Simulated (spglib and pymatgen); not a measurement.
**Cs₂ZnFe(CN)₆ structure problem**

This cell was written in a non-standard basis with a shifted origin.

```xyz
16
Lattice="5.2261 5.2261 0.0000 10.4523 10.4523 10.4523 0.0000 -5.2261 -5.2261" Properties=species:S:1:pos:R:3 pbc="T T T"
C      7.7270     3.9678    -1.0359
C      9.6107     9.1939     6.0740
C      5.8433     3.9678     0.8478
C      7.7270     3.9678     2.7315
C      7.7270     5.8515     0.8478
C      7.7270     7.3102     6.0740
Cs     5.1139     1.3547    -1.7652
Cs    10.3401     6.5809     3.4609
Fe     7.7270     3.9678     0.8478
N      4.6627     3.9678     0.8478
N      7.7270     6.1296     6.0740
N      2.5009     1.8059     0.8478
N     10.7913     9.1939     6.0740
N      7.7270     3.9678     3.9121
N      2.5009    -1.2584    -2.2165
Zn    12.9531     9.1939     6.0740
```

Question: Determine the space group and list the independent atoms.

Answer: Cubic, point group m-3m, Pearson symbol cF64; the primitive cell holds 16 atoms. Sites, in one of the equivalent choices of origin:

Space group Fm-3m (No. 225); a = b = c = 10.4523 Å, α = β = γ = 90.00°

```tsv
atom	site	symmetry	x	y	z
Cs	8c	-43m	0.2500	0.2500	0.2500
Zn	4b	m-3m	0.5000	0.5000	0.5000
Fe	4a	m-3m	0.0000	0.0000	0.0000
C	24e	4m.m	0.0000	0.0000	0.1802
N	24e	4m.m	0.0000	0.0000	0.2932
```

Coordinates from mp-570545 of the Materials Project (computed, not measured). (spglib and pymatgen; tolerance 0.01 Å.)
